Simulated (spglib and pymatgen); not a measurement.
# CsNa3TiO4 in P-1

Space group P-1 (No. 2); a = 6.615 Å, b = 8.639 Å, c = 11.432 Å, α = 82.68°, β = 76.15°, γ = 79.68°

| atom | site | symmetry | x | y | z |
|---|---|---|---|---|---|
| Cs | 2i | 1 | 0.0412 | 0.1351 | 0.6261 |
| Cs | 2i | 1 | 0.0329 | 0.3799 | 0.8737 |
| Na | 2i | 1 | 0.2037 | 0.1663 | 0.1451 |
| Na | 2i | 1 | 0.4951 | 0.3342 | 0.6074 |
| Na | 2i | 1 | 0.1825 | 0.4464 | 0.3962 |
| Na | 2i | 1 | 0.5393 | 0.4297 | 0.1254 |
| Na | 2i | 1 | 0.7953 | 0.0575 | 0.1041 |
| Na | 2i | 1 | 0.4293 | 0.0438 | 0.3748 |
| Ti | 2i | 1 | 0.8346 | 0.2849 | 0.3547 |
| Ti | 2i | 1 | 0.4198 | 0.7872 | 0.1377 |
| O | 2i | 1 | 0.6529 | 0.1619 | 0.4581 |
| O | 2i | 1 | 0.4294 | 0.1144 | 0.7849 |
| O | 2i | 1 | 0.8183 | 0.2862 | 0.1957 |
| O | 2i | 1 | 0.1828 | 0.9164 | 0.1027 |
| O | 2i | 1 | 0.3306 | 0.6227 | 0.2470 |
| O | 2i | 1 | 0.5868 | 0.6902 | 0.0049 |
| O | 2i | 1 | 0.1125 | 0.2017 | 0.3548 |
| O | 2i | 1 | 0.2019 | 0.5178 | 0.5879 |

Expand the sites to the full conventional cell.

36 atoms, in fractional coordinates:

| atom | x | y | z |
|---|---|---|---|
| Cs | 0.0412 | 0.1351 | 0.6261 |
| Cs | 0.9588 | 0.8649 | 0.3739 |
| Cs | 0.0329 | 0.3799 | 0.8737 |
| Cs | 0.9671 | 0.6201 | 0.1263 |
| Na | 0.2037 | 0.1663 | 0.1451 |
| Na | 0.7963 | 0.8337 | 0.8549 |
| Na | 0.4951 | 0.3342 | 0.6074 |
| Na | 0.5049 | 0.6658 | 0.3926 |
| Na | 0.1825 | 0.4464 | 0.3962 |
| Na | 0.8175 | 0.5536 | 0.6038 |
| Na | 0.4607 | 0.5703 | 0.8746 |
| Na | 0.5393 | 0.4297 | 0.1254 |
| Na | 0.2047 | 0.9425 | 0.8959 |
| Na | 0.7953 | 0.0575 | 0.1041 |
| Na | 0.4293 | 0.0438 | 0.3748 |
| Na | 0.5707 | 0.9562 | 0.6252 |
| Ti | 0.1654 | 0.7151 | 0.6453 |
| Ti | 0.8346 | 0.2849 | 0.3547 |
| Ti | 0.4198 | 0.7872 | 0.1377 |
| Ti | 0.5802 | 0.2128 | 0.8623 |
| O | 0.3471 | 0.8381 | 0.5419 |
| O | 0.6529 | 0.1619 | 0.4581 |
| O | 0.4294 | 0.1144 | 0.7849 |
| O | 0.5706 | 0.8856 | 0.2151 |
| O | 0.1817 | 0.7138 | 0.8043 |
| O | 0.8183 | 0.2862 | 0.1957 |
| O | 0.1828 | 0.9164 | 0.1027 |
| O | 0.8172 | 0.0836 | 0.8973 |
| O | 0.3306 | 0.6227 | 0.2470 |
| O | 0.6694 | 0.3773 | 0.7530 |
| O | 0.4132 | 0.3098 | 0.9951 |
| O | 0.5868 | 0.6902 | 0.0049 |
| O | 0.1125 | 0.2017 | 0.3548 |
| O | 0.8875 | 0.7983 | 0.6452 |
| O | 0.2019 | 0.5178 | 0.5879 |
| O | 0.7981 | 0.4822 | 0.4121 |

Structure: Materials Project mp-18182, relaxed with DFT. Worked out with spglib and pymatgen to 0.01 Å.
